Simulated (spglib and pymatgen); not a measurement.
The cell below is in an arbitrary setting: basis, origin, orientation and order of atoms are not standard.

```
InCu(WO4)2
1.0
    9.96887     0.00000    -5.08008
   -5.08328     5.91985     5.08008
   -5.08328    -5.91985     5.08008
Cu In O W
2 2 16 4
Direct
  0.36919   0.20541   0.83344
  0.86919   0.40483   0.63402
  0.86919   0.88768   0.15117
  0.36919   0.72256   0.31629
  0.26387   0.64669   0.46906
  0.45203   0.83304   0.13367
  0.97451   0.96355   0.99840
  0.96526   0.45580   0.48485
  0.77312   0.55400   0.58305
  0.46526   0.05624   0.88441
  0.28635   0.90518   0.20581
  0.27312   0.15444   0.98261
  0.95203   0.70506   0.26165
  0.47812   0.35304   0.64769
  0.97812   0.21908   0.78165
  0.78635   0.77720   0.33379
  0.26026   0.39116   0.68581
  0.47451   0.56979   0.39216
  0.76026   0.25720   0.81977
  0.76387   0.04045   0.07530
  0.88590   0.73112   0.83035
  0.85248   0.20850   0.30773
  0.35248   0.87912   0.63711
  0.38590   0.40174   0.15973
```

Task: What is the symmetry of this crystal? Give space group, standard cell and sites.

Result: Monoclinic, point group 2/m, Pearson symbol mS48; the primitive cell holds 24 atoms. Sites, in one of the equivalent choices of origin:

Space group C2/c (No. 15); a = 9.771 Å, b = 11.840 Å, c = 5.084 Å, α = γ = 90.00°, β = 92.23°

```tsv
atom	site	symmetry	x	y	z
In	4e	2	0.0000	0.1674	0.2500
Cu	4e	2	0.0000	0.6503	0.2500
W	8f	1	0.2446	0.4147	0.2441
O	8f	1	0.1280	0.1830	0.6029
O	8f	1	0.1452	0.5502	0.0557
O	8f	1	0.1189	0.3140	0.0950
O	8f	1	0.1438	0.0531	0.0678
```

The structure is the DFT-relaxed one (GGA, GGA+U or r2SCAN) of Materials Project entry mp-672012. By spglib and pymatgen, symprec 0.01 Å.
